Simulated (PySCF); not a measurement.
Gas-phase reaction: GeO + Ge2H6 → 3 GeH2 + O

Computed with PySCF and rigid-rotor harmonic-oscillator thermochemistry at 1 bar. † marks an energy on the PBE0/def2-TZVP geometry and frequencies; other levels use their own. CCSD(T) freezes the core. 6-31G* has spherical d functions here. Open shells (unrestricted): O (multiplicity 3); the rest are closed-shell singlets. Spin-orbit splitting is ignored; it lowers the true energy and changes the entropy of O. Ge: all electrons, no relativistic terms. GeH2: computed as isolated molecules; such fragments, hydroxides, amides, oligomers or adducts are transient or little studied in the gas. CCSD(T) isn't extrapolated to the basis-set limit. Warning, large T1 diagnostic: GeO (CCSD(T)/def2-SVP†, CCSD(T)/def2-TZVPP†).

```csv
level,"ΔH°(298 K), kJ"
CCSD(T)/def2-SVP†,[?]
CCSD(T)/def2-TZVPP†,881
HF/6-31G*,[?]
HF/def2-TZVP†,[?]
M06-2X/def2-TZVP†,850
PBE/def2-SVP,916
PBE/def2-TZVP†,914
PBE0/def2-QZVP†,[?]
PBE0/def2-SVP†,867
r2SCAN/def2-TZVP†,915
ωB97M-V/def2-TZVP†,859
```

Task: Fill in the missing entries.

Result: 
- CCSD(T)/def2-SVP†, ΔH°(298 K), kJ: 836
- HF/6-31G*, ΔH°(298 K), kJ: 544
- HF/def2-TZVP†, ΔH°(298 K), kJ: 565
- PBE0/def2-QZVP†, ΔH°(298 K), kJ: 874
